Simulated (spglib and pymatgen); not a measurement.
## Ti5MnSb2 structure problem

Space group I4/mcm (No. 140); a = b = 10.474 Å, c = 5.170 Å, α = β = γ = 90.00°

```json
[
 {"atom": "Ti", "site": "16k", "symmetry": "m..", "x": "0.2062", "y": "0.0723", "z": "0.0000"},
 {"atom": "Ti", "site": "4b", "symmetry": "-42m", "x": "0.0000", "y": "0.5000", "z": "0.2500"},
 {"atom": "Mn", "site": "4a", "symmetry": "422", "x": "0.0000", "y": "0.0000", "z": "0.2500"},
 {"atom": "Sb", "site": "8h", "symmetry": "m.2m", "x": "0.1632", "y": "0.3368", "z": "0.0000"}
]
```

Question: Which reflections appear in the electron diffraction pattern down [110]?

Answer: one of each Friedel pair, out to 0.78 1/Å (kinematic intensities, thin crystal, no double diffraction; above 0.5 % of the strongest):

| hkl | g (1/Å) | d (Å) | I (%) |
|---|---|---|---|
| 2 -2 0 | 0.270 | 3.703 | 1.8 |
| 002 | 0.387 | 2.585 | 100 |
| 3 -3 0 | 0.405 | 2.469 | 50 |
| 2 -2 2 | 0.472 | 2.120 | 27 |
| 2 -2 -2 | 0.472 | 2.120 | 27 |
| 4 -4 0 | 0.540 | 1.852 | 13 |
| 3 -3 2 | 0.560 | 1.785 | 28 |
| 3 -3 -2 | 0.560 | 1.785 | 28 |
| 4 -4 2 | 0.664 | 1.505 | 2.0 |
| 4 -4 -2 | 0.664 | 1.505 | 2.0 |
| 5 -5 0 | 0.675 | 1.481 | 10 |
| 004 | 0.774 | 1.292 | 73 |
| 5 -5 2 | 0.778 | 1.285 | 7.8 |
| 5 -5 -2 | 0.778 | 1.285 | 7.8 |

The structure is the DFT-relaxed one (GGA, GGA+U or r2SCAN) of Materials Project entry mp-1208261. (spglib and pymatgen; tolerance 0.01 Å.)
